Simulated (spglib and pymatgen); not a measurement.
Simulated powder pattern, Cu Kα1, λ = 1.54056 Å (kinematic, ideal powder, no thermal factors, no anomalous dispersion; the 14 strongest lines at most, above 1 %, up to 2θ = 90°):

| 2θ (°) | I/Imax (%) |
|---|---|
| 24.63 | 19 |
| 28.13 | 22 |
| 29.71 | 40 |
| 35.88 | 44 |
| 38.31 | 23 |
| 39.93 | 70 |
| 40.48 | 37 |
| 41.11 | 100 |
| 41.64 | 69 |
| 44.46 | 54 |
| 48.44 | 30 |
| 61.68 | 20 |
| 67.84 | 21 |
| 75.30 | 18 |

Q: Pick the candidate that matches the pattern.
A) Al3Pd5, Pbam (No. 55), a = 5.3783 Å, b = 10.5193 Å, c = 4.0435 Å, α = β = γ = 90.00°
B) AlPd2, Pnma (No. 62), a = 5.4198 Å, b = 4.0717 Å, c = 7.8129 Å, α = β = γ = 90.00°
C) P2Pd, C2/c (No. 15), a = 6.8900 Å, b = 5.8575 Å, c = 5.8812 Å, α = γ = 90.00°, β = 121.70°
D) PdF4, Fdd2 (No. 43), a = 9.1943 Å, b = 9.4158 Å, c = 5.7236 Å, α = β = γ = 90.00°

A: B, AlPd2, Pnma (No. 62), a = 5.4198 Å, b = 4.0717 Å, c = 7.8129 Å, α = β = γ = 90.00°

Other candidates: Al3Pd5, DFT-relaxed, Materials Project mp-16523; P2Pd, DFT-relaxed, Materials Project mp-28266; PdF4, DFT-relaxed, Materials Project mp-13868.

Structure: Materials Project mp-2824, relaxed with DFT. Worked out with spglib and pymatgen to 0.01 Å.
